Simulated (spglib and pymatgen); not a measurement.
Here is the system:

```
BaSbTe3
1.0
    4.68859     0.00000     0.00000
    0.00000    17.31062     0.00000
    0.00000     0.00000    18.23604
Ba Sb Te
8 8 24
Direct
  0.26320   0.53990   0.66790
  0.23680   0.46010   0.16790
  0.76320   0.96010   0.33210
  0.73680   0.03990   0.83210
  0.26700   0.39560   0.90520
  0.23300   0.60440   0.40520
  0.76700   0.10440   0.09480
  0.73300   0.89560   0.59480
  0.78530   0.28430   0.69850
  0.71470   0.71570   0.19850
  0.28530   0.21570   0.30150
  0.21470   0.78430   0.80150
  0.71250   0.62920   0.97240
  0.78750   0.37080   0.47240
  0.21250   0.87080   0.02760
  0.28750   0.12920   0.52760
  0.75100   0.47430   0.02630
  0.74900   0.52570   0.52630
  0.25100   0.02570   0.97370
  0.24900   0.97430   0.47370
  0.67380   0.28790   0.19310
  0.82620   0.71210   0.69310
  0.17380   0.21210   0.80690
  0.32620   0.78790   0.30690
  0.28590   0.67760   0.09210
  0.21410   0.32240   0.59210
  0.78590   0.82240   0.90790
  0.71410   0.17760   0.40790
  0.20390   0.73690   0.56130
  0.29610   0.26310   0.06130
  0.70390   0.76310   0.43870
  0.79610   0.23690   0.93870
  0.23610   0.39750   0.36960
  0.26390   0.60250   0.86960
  0.73610   0.10250   0.63040
  0.76390   0.89750   0.13040
  0.73380   0.56680   0.26780
  0.76620   0.43320   0.76780
  0.23380   0.93320   0.73220
  0.26620   0.06680   0.23220
```

Task: Determine the space group and list the independent atoms.

Result: Orthorhombic, point group 222, Pearson symbol oP40; the primitive cell holds 40 atoms. Sites, in one of the equivalent choices of origin:

Space group P2₁2₁2₁ (No. 19); a = 4.689 Å, b = 17.311 Å, c = 18.236 Å, α = 90.00°, β = 90.00°, γ = 90.00°

```csv
atom,site,symmetry,x,y,z
Ba,4a,1,0.2368,0.4601,0.1679
Ba,4a,1,0.7670,0.1044,0.0948
Sb,4a,1,0.2853,0.2157,0.3015
Sb,4a,1,0.2875,0.1292,0.5276
Te,4a,1,0.2510,0.0257,0.9737
Te,4a,1,0.6738,0.2879,0.1931
Te,4a,1,0.2859,0.6776,0.0921
Te,4a,1,0.2961,0.2631,0.0613
Te,4a,1,0.2361,0.3975,0.3696
Te,4a,1,0.2662,0.0668,0.2322
```

Structure: Materials Project mp-18291, relaxed with DFT. Worked out with spglib and pymatgen to 0.01 Å.
